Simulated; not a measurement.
# ZnS1-xSex: energy of mixing

What does it cost to mix the two end members?

Calculated with an electronic-structure code, PBEsol, PAW files of the set soft_1, cutoff 600 eV, Fermi–Dirac smearing 0.02 eV, k-mesh 4×4×4, no spin polarisation, no spin-orbit coupling.

Each composition is one ordered cell of the zinc blende structure with 8 sites to fill (x is the share of Se on the S sites), chosen so that its near-neighbour pairs are as close to random as the cell allows, with cell and atoms relaxed. The cell at x = 0.125: a = 7.6243 Å, b = 7.6243 Å, c = 7.6243 Å, α = 60.00°, β = 60.00°, γ = 60.00°.

| x | formula | space group | mixing energy for each mixed site (meV) |
| --- | --- | --- | --- |
| 0 | ZnS | F-43m | 0.0 |
| 0.125 | Zn8SeS7 | F-43m | 10.4 |
| 0.25 | Zn4SeS3 | Amm2 | 17.8 |
| 0.5 | Zn2SeS | Ima2 | 22.2 |
| 0.625 | Zn8Se5S3 | R3m | 22.0 |
| 0.75 | Zn4Se3S | Amm2 | 16.8 |
| 0.875 | Zn8Se7S | F-43m | 9.4 |
| 1 | ZnSe | F-43m | 0.0 |

**Question.** Fit the trend and give the value at x = 0.375, a row left out above.

The law is y = (1 − x) y0 + x y1 − b x(1 − x). With w = x(1 − x) and δ the distance of each inner row from the straight line, b = −Σδw/Σw².

```
    x       w     δ
0.125  0.1094  10.4
 0.25  0.1875  17.8
  0.5  0.2500  22.2
0.625  0.2344  22.0
 0.75  0.1875  16.8
0.875  0.1094   9.4
```

Σδw = 19.36 and Σw² = 0.2117, so b = −91 meV. At x = 0.375 the law gives 21.4 meV. The run itself gives 22.6 meV, so the estimate misses by 1.2 meV, more than the largest misfit of the fitted rows (0.7 meV).

The interaction parameter of a regular solution is Ω = −b = 91 meV for each mixed site. It is positive, and Ω/2k_B = 531 K is the top of the miscibility gap in that model, a rough figure that leaves out vibrations, ordering and substrate strain.

One small ordered cell stands for each composition, so a random alloy may differ.

Wall times in the study that this comes from, which may hold more runs than are used here (cell relaxation and bands, PBEsol, 16 atoms, k-mesh 4×4×4, cutoff 600 eV), on shared hosts:

| formula | hardware | wall time |
| --- | --- | --- |
| ZnS | 4 threads of Arm Neoverse V2 | 72 s |
| Zn8SeS7 | 4 threads of Arm Neoverse V1 | 1.7 min |
| Zn4SeS3 | 4 threads of Arm Neoverse V1 | 4.5 min |
| Zn8Se3S5 | 4 threads of Arm Neoverse N1 | 5.5 min |
| Zn2SeS | 4 threads of Arm Neoverse V2 | 4.3 min |
| Zn8Se5S3 | 4 threads of Arm Neoverse V1 | 4.3 min |
| Zn4Se3S | 4 threads of Arm Neoverse V1 | 5.6 min |
| Zn8Se7S | 4 threads of Arm Neoverse V2 | 2.2 min |
| ZnSe | 4 threads of Arm Neoverse V1 | 2.7 min |

[Logs are printed without paths, hosts, clocks, repeated set-up lines and the standing remarks that a program may print on its own settings, such as how far it seeks lower states.]
